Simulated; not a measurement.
# Static equation of state of random alloy of the zinc-blende InAs-InSb line, x = 0.25 (64 atoms)

The cell holds 64 atoms: 32 In, 24 As and 8 Sb. Cell: a = 12.713 Å, b = 12.831 Å, c = 12.751 Å, α = 90.1°, β = 90.7°, γ = 90.0°. It derives from InAs (zinc-blende InAs-InSb) and InSb, repeated 2×2×2. The starting structure: Zinc-blende InAs-InSb: 64 atoms, 8 of 32 As sites given to Sb at random, cell and internal coordinates interpolated linearly between the end members (Vegard's rule); not relaxed, displaced by a Gaussian of 0.02 Å. Lattice constants are starting values near those of PBE.

Calculated with an electronic-structure code: Kohn-Sham DFT, revPBE, PAW (set soft_2), plane waves; cutoff 420 eV, Γ point, gaussian smearing of 0.05 eV. Cell and atoms were relaxed first, to V0 = 32.497 Å³ an atom at a residual P0 = -0.002 GPa. The cell was then scaled evenly, and the atoms were relaxed at each volume.

| volume (Å³/atom) | pressure (GPa) |
| --- | --- |
| 29.248 | 5.492 |
| 30.547 | ? |
| 31.522 | 1.331 |
| 33.472 | -1.122 |
| 34.447 | -2.061 |

**Question.** Fit the third-order Birch–Murnaghan equation to the rows given and interpolate to the withheld row.

**Working.**

Take the Eulerian strain f = ½[(V0/V)^(2/3) − 1] and the normalised pressure F = (P − P0) / [3f(1 + 2f)^(5/2)]. The third-order Birch–Murnaghan equation is then the line F = B0 + (3/2)B0(B′ − 4) f, so u = f and v = F.

| u = f | v = F (GPa) |
| --- | --- |
| 0.0363832 | 42.2258 |
| 0.0102565 | 41.1900 |
| -0.00975649 | 40.1925 |
| -0.0190506 | 39.6959 |

With n = 4: mean u = 0.00445815, mean v = 40.8260, Σ(u − ū)² = 0.0018075, Σ(u − ū)(v − v̄) = 0.082373. Slope b = 0.082373 / 0.0018075 = 45.571; intercept a = v̄ − b ū = 40.623.

So B0 = a = 40.6 GPa and B′ = 4 + 2b/(3a) = 4.75. At the withheld volume f = 0.02106, F = a + b f = 41.58 GPa, and P = P0 + 3f(1 + 2f)^(5/2) F.

Prediction at 30.547: 2.910 GPa. The run gave 2.909 GPa, so the fit is high by 0.0012 GPa (0.042 % of the value).

B′ = 4.7 lies in the range of 3 to 6 that is common for dense crystals. Among the rows given, the largest miss of the fit is at 29.248, by 0.0072 GPa (0.095 % of the range of the table).

Limits: Static cells at zero temperature; the cell shape is held. The program notes that the SCF threshold of these relaxations is loose for the stress. Only the Γ point is sampled, in a cell whose shortest periodic width is 13 Å, which is coarse for a cell with partly filled levels.

Measured cost of this study's runs, whether or not they are used above (revPBE, In4SbAs3, 64 atoms, k-mesh 1×1×1, cutoff 420 eV), all on 4 threads of Arm Neoverse V1, shared host:

| run | runs | wall time |
| --- | --- | --- |
| SCF and DOS | 1 | 62 s |
| relaxation of atoms | 5 | 76 s to 2 min each |

[Hosts, paths, dates, database ids (printed as entryN), source tags and the programs' standing remarks are cut or masked in the printed files.]
